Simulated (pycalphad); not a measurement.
Effect of Al content in Mg-Al-Li

All values are pycalphad results on the COST 507 light-alloy database (1999) (1 atm), not direct measurements. The database dates from 1999; later assessments differ in places, in temperatures and in the compounds included. Phase fractions are per mole of atoms.

```
alloy                       liquidus (K)  first solid  solidus (K)            phases at 490 K
--------------------------  ------------  -----------  -----------  -------------------------
Mg-0.1618Al-4.854Li (wt.%)           888          hcp          869                   hcp 1.00
Mg-0.4729Al-4.852Li (wt.%)           886          hcp          862  hcp 1.00, ALLI under 0.01
Mg-0.6345Al-4.852Li (wt.%)           886          hcp          858        hcp 0.99, ALLI 0.01
Mg-1.268Al-4.848Li (wt.%)            ___          hcp          ___                        ___
Mg-2.533Al-4.842Li (wt.%)            877          hcp          811        hcp 0.96, ALLI 0.04
```

Problem. Some entries are withheld; supply them.

Solution. 
- Mg-1.268Al-4.848Li (wt.%), liquidus (K): 883
- Mg-1.268Al-4.848Li (wt.%), solidus (K): 844
- Mg-1.268Al-4.848Li (wt.%), phases at 490 K: hcp 0.98, ALLI 0.02

Database names, with the compositions (at.%) that they take in these runs: ALLI: Li 50 Al 44 Mg 5.
